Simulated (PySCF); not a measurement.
Gas-phase reaction: 2 GeHF3 + 2 GeH3Cl ⇌ GeH2Cl2 + 3 F2 + 3 GeH2

Method: PySCF energies plus ideal-gas RRHO corrections (1 bar). † marks an energy on the PBE0/def2-TZVP geometry and frequencies; other levels use their own. MP2 freezes the core. All species are closed-shell singlets. Ge: all electrons, no relativistic terms. GeHF3, GeH2: computed as isolated molecules; such fragments, hydroxides, amides, oligomers or adducts are transient or little studied in the gas. MP2 isn't extrapolated to the basis-set limit; its ΔH°(298 K) is 2557.6 kJ in def2-SVP and 2624.0 kJ in def2-TZVPP. The harmonic model lacks anharmonicity and excited electronic states, which grow with temperature; levels with a mode under 35 cm⁻¹ are left out.

| level | ΔE electronic, kJ | ΔH°(298 K), kJ | ΔS°(298 K), J/K | ΔG°(2000 K), kJ |
|---|---|---|---|---|
| BLYP/def2-TZVP† | 2294 | 2257 | 451 | 1390 |
| HF/def2-TZVP† | 2626 | 2589 | 451 | 1722 |
| MP2/def2-SVP† | 2595 | 2558 | 451 | 1691 |
| PBE/def2-TZVP† | 2362 | 2324 | 451 | 1457 |
| PBE0/def2-TZVP | 2473 | 2435 | 451 | 1568 |
| r2SCAN/def2-TZVP† | 2522 | 2484 | 451 | 1617 |
ΔH° is lowest at BLYP/def2-TZVP† and highest at HF/def2-TZVP†. No reference value is set beside these.
